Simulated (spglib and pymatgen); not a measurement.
Space group P-62c (No. 190); a = 4.881 Å, b = 4.881 Å, c = 9.385 Å, α = 90.00°, β = 90.00°, γ = 120.00°

| atom | site | symmetry | x | y | z |
|---|---|---|---|---|---|
| Ba | 2a | 32. | 0.0000 | 0.0000 | 0.0000 |
| Al | 2c | -6.. | 0.3333 | 0.6667 | 0.2500 |
| B | 2d | -6.. | 0.6667 | 0.3333 | 0.2500 |
| O | 6h | m.. | 0.3830 | 0.0550 | 0.2500 |
| F | 4f | 3.. | 0.3333 | 0.6667 | 0.0540 |

**Question.** How many optical modes are there at Γ, of which symmetry, and which show in IR and Raman spectra?

**Answer.** Point group -6m2, 16 atoms in the primitive cell, 48 modes. Γ = 3A1' + 4A2' + 11E' + 4A1'' + 5A2'' + 5E''. Acoustic: E' + A2''. IR active: 10E' + 4A2''. Raman active: 3A1' + 10E' + 5E''. Silent: 4A2' + 4A1''. (Labels as in phonopy's character tables, standard setting.)

Structure: Materials Project mp-558491, relaxed with DFT. By spglib and pymatgen, symprec 0.01 Å.
